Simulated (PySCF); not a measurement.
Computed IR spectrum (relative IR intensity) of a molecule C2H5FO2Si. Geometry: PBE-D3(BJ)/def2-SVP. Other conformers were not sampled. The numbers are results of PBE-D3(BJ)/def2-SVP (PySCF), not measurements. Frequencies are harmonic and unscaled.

Lines under 2 % of the strongest are left out, and lines within 2 cm⁻¹ are merged.

```tsv
ν (cm⁻¹)	relative intensity
119	2.3
247	2.5
324	8.5
622	3.3
684	4.8
721	3.6
755	22
769	29
825	7.9
856	58
924	62
1201	100
1221	19
1758	71
2230	31
2954	23
```

### Question
Which structure fits?
A. O=C[Si@@H](F)CO
B. C[Si@H](F)OC=O
C. O=CCO[SiH2]F
D. FC1([SiH3])OCO1

### Answer
B, C[Si@H](F)OC=O
